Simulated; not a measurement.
# Is CoAu in the L11 ordering a stable metal?

Question: is the lattice of CoAu in the L11 ordering stable, and if so, what are its coupling constant and resistivity?

Calculated with an electronic-structure code; DFT PBE, scalar-relativistic, plane waves, PAW.

The structure was built from a prototype and need not be the compound's stable phase.

**1. Starting point**

The structure is trigonal, space group R-3m (No. 166). Conventional cell: a = 2.708 Å, b = 2.708 Å, c = 13.267 Å, α = 90.00°, β = 90.00°, γ = 120.00°. Nearest to Au lie 6 Au at 2.71 Å and 6 Co at 2.71 Å. Co has 6 Au at 2.71 Å and 6 Co at 2.71 Å nearest. Farther neighbours are not listed.

**2. Rough relaxation**

Large forces or a large pressure at the start call for a first relaxation with loose thresholds.

input.yaml reads:

```yaml
crystal:
  lattice:
    - [3.82976, 1.91488, 1.91488]
    - [1.91488, 3.82976, 1.91488]
    - [1.91488, 1.91488, 3.82976]
  atoms:
    - { symbol: Au, position: [0.0, 0.0, 0.0] }
    - { symbol: Co, position: [0.5, 0.5, 0.5], spin: 2.02 }
kpoints:
  mp_grid: { grid: [9, 9, 9] }
hamiltonian:
  xc: pbe
scf:
  occupations: { method: gaussian, width: 0.1 }
output:
  forces: true
  stress: true
  eigenvalues: true
  populations: true
magnetization:
  spin_polarized: true
relax:
  adjacent_minimum: "off"
  f_tol: 0.05
  max_steps: 80
  cell: { stress_tol: 0.5 }
```

Command:

```console
$ dft run input.yaml --threads 4 --pin off --max-ram 8192MiB --backend cpu --events-out ev --progress --plain --runs-dir out
```

Numbers of over 12 decimals in the logs are rounded to 6 here.

Log:

```text
The last accepted step is kept in <dir> (removed where the run ends without a failure and the disk answers)
basis.fft_grid_basis auto: the FFT boxes are laid along the combinations [[1, 0, -1], [0, 1, -1], [0, 0, 1]] of the cell's own vectors, 2.708, 2.708 and 4.690 Å long. The dense box has 20×20×32 points. Along the cell's own vectors, as sized, it would have 32×32×32, 2.56 times as many. Of the 12 symmetry operations that the crystal satisfies within crystal.symmetry.tolerance (time reversal apart; of a slab, those that [...]
Engine: dft, aarch64-unknown-linux-gnu
Pseudopotentials: kind: paw
Pseudopotential: Au, paw, valence charge 19, recommended cutoff 420 eV (normal), Au.paw
Pseudopotential: Co, paw, valence charge 17, recommended cutoff 420 eV (normal), Co.paw
Functional definition: PBE
  parameter kappa = 0.804
  parameter beta = 0.066725
  exchange = pbe_x(kappa = kappa, mu = beta*pi^2/3)
  correlation = pbe_c(beta = beta)
Crystal: 2 atoms, lattice volume = 28.086 Å³
Basis set: ecut = 420 eV, 555 PW (Γ), FFT grids on a1−a3, a2−a3, a3, exchange–correlation on 40×40×64 points (8 copies of the dense FFT grid, shifted against one another)
Bands: 24, of which v1, the nominal top of the filled ones, is band 18 counted from 1 (17 counted from 0)
Symmetry: 12 space group operations
Space group: R-3m (ITA 166), of the structure as read, at distance tolerance 3.0e-5 Å
Magnetic group: BNS 166.97 (UNI 1327), of the structure as read, at distance tolerance 3.0e-5 Å
k-points: 85 of 729
Non-local potential: Au, projectors of the file, l = 0: 3, l = 1: 2, l = 2: 2, l = 3: 1
Non-local potential: Co, projectors of the file, l = 0: 3, l = 1: 2, l = 2: 3, l = 3: 1
PAW form: soft (Blöchl's): semilocal exchange-correlation on the pseudo side does not see the compensation charge
PAW one-centre angular grid: Au, 590 points (default); XC on 64 Gauss nodes
PAW one-centre angular grid: Co, 590 points (default); XC on 64 Gauss nodes
Initial density: superposition of atomic densities (chi_scale 0.1, normalization cell)
Starting moments: Σ|m| = 2.02 μB on 1 of 2 sites
Initial wavefunctions: pseudopotential atomic-orbital guess
Functional: x = pbe(κ = 0.804, μ = 0.219515), c = pbe(β = 0.066725)
SCF iter   1: F=—  HF=-18274.658183 eV  |F-HF|=—  |Δ(HF+E_count)|=         —  Δρ=6.86e-2 (↑5.33e-2 ↓6.86e-2)  dr2=7.63e0  dr2_m=4.37e-2  M=1.931 μB ∫|m|=2.032 μB  β_m=0.30  ethr=3.10e-3  ⟨swp⟩=5.0  Hψ=15394  notcnv=0
Mixer restart at iter 1: flushing history
preconditioner: auto → Kerker (q_TF=auto, 2.844 Å⁻¹)  [metal: Δε(μ)=0.009 eV  Ē_g=10.594 eV  σ=0.100 eV  W_gap=0.05  n_scr=16 (ndim 8)  ℏωp=31.3 eV  f_vac=0.000  D(μ)=2.98/eV (n_scr^D=36)]
spin=Collinear: Kerker preconditioning applied to the charge; magnetization (m = ρ↑ − ρ↓) channel mixes plain (no charge-response kernel on spin).
SCF iter   2: F=—  HF=-18274.756151 eV  |F-HF|=—  |Δ(HF+E_count)|=   9.80e-2  Δρ=4.04e-2 (↑2.95e-2 ↓4.04e-2)  dr2=2.95e0  dr2_m=2.03e-2  M=1.905 μB ∫|m|=2.024 μB  β_m=0.49  ethr=3.10e-3  ⟨swp⟩=2.3  Hψ=6745  notcnv=0  defer=163
SCF iter   3: F=—  HF=-18274.825195 eV  |F-HF|=—  |Δ(HF+E_count)|=   6.90e-2  Δρ=1.73e-2 (↑1.17e-2 ↓1.73e-2)  dr2=5.19e-1  dr2_m=5.89e-3  M=1.751 μB ∫|m|=1.947 μB  β_m=0.58  ethr=3.10e-3  ⟨swp⟩=2.4  Hψ=6961  notcnv=0  defer=164
SCF iter   4: F=—  HF=-18274.807782 eV  |F-HF|=—  |Δ(HF+E_count)|=   1.74e-2  Δρ=1.07e-2 (↑1.07e-2 ↓9.04e-3)  dr2=9.05e-2  dr2_m=1.63e-3  M=1.733 μB ∫|m|=1.945 μB  β_m=0.63  ethr=1.44e-3  ⟨swp⟩=2.2  Hψ=6215  notcnv=0  defer=162
SCF iter   5: F=—  HF=-18274.759333 eV  |F-HF|=—  |Δ(HF+E_count)|=         —  Δρ=1.25e-2 (↑3.67e-3 ↓1.25e-2)  dr2=3.40e-2  dr2_m=1.03e-2  M=1.773 μB ∫|m|=1.990 μB  β_m=0.63  ethr=2.51e-4  ⟨swp⟩=2.5  Hψ=7342  notcnv=0  defer=165
Mixer restart at iter 5: flushing history
SCF iter   6: F=—  HF=-18274.784492 eV  |F-HF|=—  |Δ(HF+E_count)|=   2.52e-2  Δρ=6.05e-3 (↑3.54e-3 ↓6.05e-3)  dr2=5.38e-3  dr2_m=5.15e-3  M=1.796 μB ∫|m|=2.008 μB  β_m=0.82  ethr=9.45e-5  ⟨swp⟩=2.0  Hψ=6520  notcnv=0  defer=166
SCF iter   7: F=—  HF=-18274.790101 eV  |F-HF|=—  |Δ(HF+E_count)|=   5.61e-3  Δρ=6.05e-3 (↑3.05e-3 ↓6.05e-3)  dr2=1.80e-2  dr2_m=6.31e-4  M=1.824 μB ∫|m|=2.032 μB  β_m=0.72  ethr=1.50e-5  ⟨swp⟩=2.0  Hψ=7157  notcnv=0  defer=165
SCF iter   8: F=—  HF=-18274.785511 eV  |F-HF|=—  |Δ(HF+E_count)|=   4.59e-3  Δρ=3.91e-3 (↑1.81e-3 ↓3.91e-3)  dr2=3.74e-3  dr2_m=4.10e-4  M=1.818 μB ∫|m|=2.024 μB  β_m=0.75  ethr=1.50e-5  ⟨swp⟩=2.0  Hψ=7811  notcnv=0  defer=169
SCF iter   9: F=—  HF=-18274.787076 eV  |F-HF|=—  |Δ(HF+E_count)|=   1.57e-3  Δρ=1.20e-3 (↑5.30e-4 ↓1.20e-3)  dr2=3.36e-4  dr2_m=4.28e-5  M=1.811 μB ∫|m|=2.018 μB  β_m=0.88  ethr=1.04e-5  ⟨swp⟩=2.0  Hψ=8210  notcnv=0  defer=166
SCF iter  10: F=—  HF=-18274.787200 eV  |F-HF|=—  |Δ(HF+E_count)|=   1.24e-4  Δρ=1.36e-4 (↑8.11e-5 ↓1.36e-4)  dr2=5.14e-6  dr2_m=1.69e-6  M=1.809 μB ∫|m|=2.016 μB  β_m=0.94  ethr=9.34e-7  ⟨swp⟩=2.0  Hψ=7033  notcnv=0  defer=166
SCF iter  11: F=—  HF=-18274.787199 eV  |F-HF|=—  |Δ(HF+E_count)|=   6.06e-7  Δρ=2.72e-5 (↑1.72e-5 ↓2.72e-5)  dr2=1.50e-7  dr2_m=6.02e-8  M=1.808 μB ∫|m|=2.016 μB  β_m=0.97  ethr=1.43e-8  ⟨swp⟩=2.0  Hψ=5111  notcnv=0  defer=166
SCF iter  12: F=—  HF=-18274.787199 eV  |F-HF|=—  |Δ(HF+E_count)|=   7.88e-8  Δρ=9.20e-6 (↑9.20e-6 ↓8.41e-6)  dr2=4.30e-8  dr2_m=6.67e-9  M=1.808 μB ∫|m|=2.016 μB  β_m=0.98  ethr=4.16e-10  ⟨swp⟩=2.0  Hψ=6962  notcnv=0  defer=166
SCF iter  13: F=-18274.787199 eV  HF=-18274.787199 eV  |F-HF|=9.36e-9  |Δ(HF+E_count)|=   3.29e-9  Δρ=5.37e-6 (↑1.85e-6 ↓5.37e-6)  dr2=1.23e-8  dr2_m=1.03e-9  M=1.808 μB ∫|m|=2.016 μB  ethr=1.19e-10  ⟨swp⟩=6.1  Hψ=15274  notcnv=0
SCF 1 converged in 13 iterations: F = -18274.787199 eV  dr2 = 1.23e-8
  greatest PAW one-centre occupation: 1.002 electrons in one spin orbital (limit 2), on the Co atom at site 1 (counted from 0), in its partial waves of l = 1
relax step   1: F+E_penalty+E_count = -18274.78719946 eV  Δ(F+E_penalty+E_count) = +0.000e0 eV  max|allowed force component| = 1.010e-27 eV/Å  Δτ_max = 0.0000 Å  P = +10.690 GPa  Ω = 28.086 Å³  (13 SCF iters, dr2 threshold 1.00e-7 eV, accepted)
Crystal: 2 atoms, lattice volume = 30.366 Å³
Basis set: ecut = 420 eV, 591 PW (Γ), FFT grids on a1−a3, a2−a3, a3, exchange–correlation on 40×40×64 points (8 copies of the dense FFT grid, shifted against one another)
Initial density: handed on by an earlier stage of this run
Starting moments: Σ|m| = 2.02 μB on 1 of 2 sites; this step starts from the density that it was given
Initial wavefunctions: those handed on with the density
[...]
SCF iter   6: F=—  HF=-18274.849292 eV  |F-HF|=—  |Δ(HF+E_count)|=   6.07e-5  Δρ=1.50e-4 (↑1.28e-4 ↓1.50e-4)  dr2=1.29e-6  dr2_m=4.88e-6  M=1.838 μB ∫|m|=2.063 μB  β_m=0.75  ethr=1.42e-8  ⟨swp⟩=2.2  Hψ=7092  notcnv=0
SCF iter   7: F=—  HF=-18274.849298 eV  |F-HF|=—  |Δ(HF+E_count)|=   6.26e-6  Δρ=3.19e-5 (↑3.19e-5 ↓2.58e-5)  dr2=6.00e-7  dr2_m=3.26e-8  M=1.837 μB ∫|m|=2.062 μB  β_m=0.75  ethr=3.57e-9  ⟨swp⟩=2.5  Hψ=7599  notcnv=0
SCF iter   8: F=—  HF=-18274.849299 eV  |F-HF|=—  |Δ(HF+E_count)|=   1.27e-6  Δρ=1.96e-5 (↑1.94e-5 ↓1.96e-5)  dr2=2.95e-7  dr2_m=5.56e-9  M=1.837 μB ∫|m|=2.062 μB  β_m=0.87  ethr=1.67e-9  ⟨swp⟩=2.0  Hψ=5086  notcnv=0
SCF iter   9: F=—  HF=-18274.849300 eV  |F-HF|=—  |Δ(HF+E_count)|=   3.96e-7  Δρ=4.04e-6 (↑1.29e-6 ↓4.04e-6)  dr2=6.58e-9  dr2_m=7.06e-10  M=1.837 μB ∫|m|=2.062 μB  β_m=0.94  ethr=8.20e-10  ⟨swp⟩=2.0  Hψ=7035  notcnv=0
SCF iter  10: F=-18274.849300 eV  HF=-18274.849300 eV  |F-HF|=1.56e-10  |Δ(HF+E_count)|=   7.92e-9  Δρ=8.08e-7 (↑2.22e-7 ↓8.08e-7)  dr2=2.46e-10  dr2_m=3.44e-11  M=1.837 μB ∫|m|=2.062 μB  ethr=1.83e-11  ⟨swp⟩=1.6  Hψ=12564  notcnv=0
SCF 3 converged in 10 iterations: F = -18274.849300 eV  dr2 = 2.46e-10
relax step   3: F+E_penalty+E_count = -18274.84929965 eV  Δ(F+E_penalty+E_count) = -8.423e-3 eV  max|allowed force component| = 2.861e-28 eV/Å  Δτ_max = 0.0000 Å  P = -0.626 GPa  Ω = 29.769 Å³  energy of the carried Pulay correction = -1.154e-3 eV  (10 SCF iters, dr2 threshold 2.00e-7 eV, accepted)
[...]
relax step   4: F+E_penalty+E_count = -18274.84966252 eV  Δ(F+E_penalty+E_count) = -3.629e-4 eV  max|allowed force component| = 8.078e-28 eV/Å  Δτ_max = 0.0000 Å  P = +0.015 GPa  Ω = 29.647 Å³  energy of the carried Pulay correction = -1.076e-3 eV  (8 SCF iters, dr2 threshold 2.00e-7 eV, accepted)
Initial wavefunctions: pseudopotential atomic-orbital guess (no wavefunctions were taken with the density)
iter 1 solved again at ethr=8.32e-8 eV; its pass at ethr=3.10e-3 eV (dr2=3.00e-5 eV) is discarded
SCF iter   1: F=—  HF=-18274.849638 eV  |F-HF|=—  |Δ(HF+E_count)|=         —  Δρ=6.72e-4 (↑6.72e-4 ↓5.64e-4)  dr2=2.79e-5  dr2_m=5.07e-6  M=1.834 μB ∫|m|=2.058 μB  β_m=0.65  ethr=8.32e-8  ⟨swp⟩=3.0  Hψ=26734  notcnv=0
preconditioner: auto → none  [metal: Δε(μ)=0.010 eV  Ē_g=10.884 eV  σ=0.100 eV  W_gap=0.06  n_scr=2 (ndim 8)  ℏωp=30.5 eV  f_vac=0.000  D(μ)=2.08/eV (n_scr^D=28)]
SCF iter   2: F=—  HF=-18274.850794 eV  |F-HF|=—  |Δ(HF+E_count)|=   1.16e-3  Δρ=2.52e-4 (↑2.52e-4 ↓1.97e-4)  dr2=1.69e-5  dr2_m=5.06e-7  M=1.834 μB ∫|m|=2.058 μB  β_m=0.47  ethr=7.76e-8  ⟨swp⟩=2.0  Hψ=6000  notcnv=0
SCF iter   3: F=—  HF=-18274.850884 eV  |F-HF|=—  |Δ(HF+E_count)|=   9.00e-5  Δρ=1.83e-4 (↑1.83e-4 ↓1.57e-4)  dr2=9.26e-6  dr2_m=1.95e-7  M=1.834 μB ∫|m|=2.058 μB  β_m=0.41  ethr=4.69e-8  ⟨swp⟩=2.3  Hψ=6433  notcnv=0
SCF iter   4: F=—  HF=-18274.850952 eV  |F-HF|=—  |Δ(HF+E_count)|=   6.79e-5  Δρ=3.47e-5 (↑3.15e-5 ↓3.47e-5)  dr2=1.88e-7  dr2_m=8.83e-8  M=1.834 μB ∫|m|=2.058 μB  β_m=0.65  ethr=2.57e-8  ⟨swp⟩=2.0  Hψ=4716  notcnv=0
SCF iter   5: F=—  HF=-18274.850956 eV  |F-HF|=—  |Δ(HF+E_count)|=   4.34e-6  Δρ=2.23e-5 (↑8.17e-6 ↓2.23e-5)  dr2=9.42e-8  dr2_m=5.14e-8  M=1.834 μB ∫|m|=2.058 μB  β_m=0.83  ethr=5.23e-10  ⟨swp⟩=2.0  Hψ=5386  notcnv=0
SCF iter   6: F=—  HF=-18274.850956 eV  |F-HF|=—  |Δ(HF+E_count)|=   3.65e-7  Δρ=9.07e-6 (↑9.07e-6 ↓3.02e-6)  dr2=1.28e-8  dr2_m=6.51e-9  M=1.833 μB ∫|m|=2.057 μB  β_m=0.90  ethr=2.62e-10  ⟨swp⟩=2.0  Hψ=7041  notcnv=0
SCF iter   7: F=—  HF=-18274.850956 eV  |F-HF|=—  |Δ(HF+E_count)|=   1.37e-8  Δρ=8.41e-6 (↑8.41e-6 ↓5.36e-6)  dr2=5.25e-8  dr2_m=2.64e-9  M=1.833 μB ∫|m|=2.057 μB  β_m=0.64  ethr=3.54e-11  ⟨swp⟩=2.0  Hψ=7041  notcnv=0  recentre
SCF iter   8: F=—  HF=-18274.850956 eV  |F-HF|=—  |Δ(HF+E_count)|=   1.78e-8  Δρ=1.22e-6 (↑5.76e-7 ↓1.22e-6)  dr2=4.59e-10  dr2_m=5.99e-11  M=1.833 μB ∫|m|=2.057 μB  β_m=0.75  ethr=3.54e-11  ⟨swp⟩=2.0  Hψ=7002  notcnv=0
SCF iter   9: F=-18274.850956 eV  HF=-18274.850956 eV  |F-HF|=3.64e-11  |Δ(HF+E_count)|=  8.04e-10  Δρ=5.21e-7 (↑1.52e-7 ↓5.21e-7)  dr2=8.69e-11  dr2_m=1.29e-11  M=1.833 μB ∫|m|=2.057 μB  ethr=1.27e-12  ⟨swp⟩=2.0  Hψ=14496  notcnv=0
SCF 5 converged in 9 iterations: F = -18274.850956 eV  dr2 = 8.69e-11
relax step   5: F+E_penalty+E_count = -18274.85095633 eV  Δ(F+E_penalty+E_count) = -1.294e-3 eV  max|allowed force component| = 8.036e-28 eV/Å  Δτ_max = 0.0000 Å  P = +0.068 GPa  Ω = 29.647 Å³  stress off target by 1.58e-1 GPa  SCF on the basis re-selected at this cell (its energy is not comparable with the rows above)  (9 SCF iters)
basis re-selected at this cell: Δ(F+E_penalty+E_count) = -1.294e-3 eV, ΔP = +0.053 GPa vs the last step (what re-selecting the basis moved, of the pressure what is left beyond the Pulay correction that the steps carried, after the strain that the cell walked since its last selection, with what the two solves' SCF thresholds leave and, on support functions, any second-order correction that the steps lacked; it is no m [...]
SCF converged after 9 iterations
Magnetization: 1.8334 μB (18.9167 up, 17.0833 down)
Absolute magnetization: 2.0578 μB (∫|ρ↑−ρ↓|, with the PAW one-centre terms)
Spin contamination: 0.0729 ħ² per cell (⟨S²⟩ above its minimum at these occupations)
Per-site moments (μB) at R_I (Å): [(0.042993, 1.125678), (1.883540, 1.125678)]
Free energy (F): -18274.850956 eV
Harris-Foulkes:  -18274.850956 eV  (|F-HF|=3.64e-11)
Internal energy: -18274.840559 eV  (E = F + TS)
E sigma→0 (E₀):  -18274.845758 eV
Entropy (-TS):   -0.010397 eV (-5.198 meV/atom)
Fermi energy:    18.702842 eV
--- Per-component energies (eV) ---
  E_band       = -491.637850
  E_kinetic    = 1053.119109
  E_local      = -4773.726553  (includes V_loc(G=0)·N_el)
  E_nonlocal   = 532.715823
  E_hartree    = 2013.549098
  E_xc         = -385.337993
  E_vxc        = -478.183719  (∫ρ·V_xc dr)
  E_paw        = -11223.516146  (= ΣΔE_a)
  E_vpaw       = -852.661858  (= ΣTr[D̂ρ^β])
  E_aug_tail   = 0.001488  (compensation charges beyond the density's cutoff)
  E_ewald      = -5491.645388
  E_smearing   = -0.010397  (= −TS)
  E_closure    = 0.000000  (closes the sum)
  Σ components = -18274.850956   (vs F -18274.850956, Δ=0.00e0)
--- Forces (eV/Å), atoms counted from 1 ---
  atom   1  Au     0.00000000    -0.00000000     0.00000000
  atom   2  Co     0.00000000    -0.00000000     0.00000000
  max |Σ_I F_I| component: 1.62e-27 eV/Å
--- Stress (GPa, compression-positive) ---
        0.068172      -0.089376      -0.089376
       -0.089376       0.068172      -0.089376
       -0.089376      -0.089376       0.068172
  P = ⅓ Tr σ = 0.0682 GPa (0.682 kbar)
--- Band table (eV; the first three rows and the last of 170) ---
  k-point 0 ↑: bands = [... 14 lower, 15.8616, 16.6819, 16.6819, 17.2425, 17.2425, 18.1111, 23.1425, 33.7182, ... 2 higher]
  k-point 1 ↑: bands = [... 14 lower, 15.9455, 16.4870, 16.6010, 16.7543, 17.1838, 19.4273, 23.2961, 33.5459, ... 2 higher]
  k-point 2 ↑: bands = [... 14 lower, 15.8732, 16.1095, 16.5745, 16.9006, 17.1012, 21.0361, 24.1017, 29.7392, ... 2 higher]
  k-point 84 ↓: bands = [... 14 lower, 15.5403, 17.6708, 18.0417, 18.2656, 18.9620, 19.0375, 30.7980, 32.3252, ... 2 higher]
--- Relaxed structure (4 steps of the walk, 4 accepted, 1 SCFs on fresh bases) ---
  F+E_penalty+E_count = -18274.85095633 eV   max|allowed force component| = 8.036e-28 eV/Å   (the final SCF, on the basis selected at the relaxed cell)
  cell:  # Å, volume = 29.6472 Å³
    - [3.858832, 1.888353, 1.888353]
    - [1.888353, 3.858832, 1.888353]
    - [1.888353, 1.888353, 3.858832]
  atoms:
    - { symbol: Au, position: [0, 0, 0] }
    - { symbol: Co, position: [0.500000, 0.500000, 0.500000] }
--- Löwdin populations: 2 sites ---
  site symbol       q [e]    m [muB]
     0     Au     18.8051     0.0751
     1     Co     16.7616     1.8509
  spilling = 0.012037 (of n_electrons = 36.000000)
```

Elapsed: 14 s, on 4 threads of Arm Neoverse V1, shared host; peak memory 0.41 GiB.

Relaxation path:

| step | energy less that of the first step (eV) | largest force component (eV/Å) | pressure (GPa) | volume (Å³) |
| --- | --- | --- | --- | --- |
| 1 | 0.0000 | 0.0000 | 10.69 | 28.09 |
| 2 | -0.0537 | 0.0000 | -3.64 | 30.37 |
| 3 | -0.0621 | 0.0000 | -0.63 | 29.77 |
| 4 | -0.0625 | 0.0000 | 0.02 | 29.65 |
| 5* | -0.0638 | 0.0000 | 0.07 | 29.65 |

Relaxation steps marked * repeat the geometry before them on a plane-wave basis chosen anew for their cell, so energy and pressure can jump there.

The run keeps the 12 symmetry operations that it works with, so distortions that break them were not tested.

| conventional cell, symmetrised | before | after | change |
| --- | --- | --- | --- |
| a (Å) | 2.708 | 2.787 | +2.9 % |
| b (Å) | 2.708 | 2.787 | +2.9 % |
| c (Å) | 13.267 | 13.225 | -0.3 % |
| volume (Å³/atom) | 14.04 | 14.82 | +5.6 % |

Final coordinates:

```xyz
2
Lattice="3.8588 1.8884 1.8884 1.8884 3.8588 1.8884 1.8884 1.8884 3.8588" Properties=species:S:1:pos:R:3 pbc="T T T"
Au    0.0000    0.0000    0.0000
Co    3.8178    3.8178    3.8178
```

This step gave:

```yaml
magnetization: 1.833 μB
absolute_magnetization: 2.058 μB
site_moments: 0.04299, 1.884 μB
pressure: 0.06817 GPa
volume_per_atom: 14.82 Å³
metallic_on_mesh: yes
gap_on_the_k_mesh: 0 eV
```

The largest force is now zero by symmetry and the largest stress component 0.089 GPa.

(Part 1 of 3 ends here.)

[Logs are printed without paths, hosts, clocks, repeated set-up lines and the standing remarks that a program may print on its own settings, such as how far it seeks lower states.]

[Hosts, paths, dates, database ids (printed as entryN), source tags and the programs' standing remarks are cut or masked in the printed files.]
